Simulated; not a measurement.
C$_{2}$H$_{6}$Al$_{2}$Br$_{4}$, singlet, geometry from GFN2-xTB (such geometries of metal compounds can be far from the true shape); PBE/STO-3G.

The program was given this input:
Input for the program:
```yaml
crystal:
  periodic: [false, false, false]
  atoms:
    - {symbol: Al, position_ang: [1.27850792, -0.00224557, -0.01750719]}
    - {symbol: Al, position_ang: [-1.28033339, 0.00212614, 0.07109735]}
    - {symbol: C, position_ang: [-0.00008614, 1.78419474, -0.02789524]}
    - {symbol: H, position_ang: [0.87773782, 2.28582649, 0.42987077]}
    - {symbol: H, position_ang: [-0.84316632, 2.28607230, 0.49095091]}
    - {symbol: H, position_ang: [-0.03672415, 2.16024312, -1.06329595]}
    - {symbol: Br, position_ang: [2.47852280, -0.00103368, 1.88352487]}
    - {symbol: Br, position_ang: [2.24117416, -0.00206595, -2.04753026]}
    - {symbol: C, position_ang: [-0.00806827, -1.78449920, -0.02022255]}
    - {symbol: H, position_ang: [-0.88134148, -2.27802644, 0.45638156]}
    - {symbol: H, position_ang: [0.84042590, -2.28972051, 0.48478620]}
    - {symbol: H, position_ang: [0.00118816, -2.16567511, -1.05435175]}
    - {symbol: Br, position_ang: [-2.34405030, 0.00780940, 2.05132610]}
    - {symbol: Br, position_ang: [-2.37237413, -0.00457666, -1.89167234]}
basis:
  gaussian:
    orbitals: STO-3G
hamiltonian:
  xc: pbe
accuracy: high
```

The log (banner, timings and long lists left out):

```
Functional definition: PBE
1885 factors; integrals over basis functions are off by at most 2.8e-8 eV
mean field evaluation 1: about -292244.3429 eV, gradient 4.3e1 eV
mean field evaluation 2: about -292231.9005 eV, gradient 7.5e1 eV
mean field evaluation 4: about -292251.6858 eV, gradient 4.9e0 eV
mean field evaluation 8: about -292251.5988 eV, gradient 6.2e-2 eV
mean field evaluation 16: about -292251.5988 eV, gradient 6.8e-7 eV
mean field -292251.59881164 eV, -10740.0481610793 hartree, gradient 1.0e-8 eV, S^2 0.000000; 0 other end points of the search recorded, 0 dependent functions left out
reference -292251.59881458 eV, -10740.0481611874 hartree; 92, 92 occupied and 14, 14 virtual orbitals, 1885 factors
Total energy: -292251.59881458 eV, -10740.0481611874 hartree
```
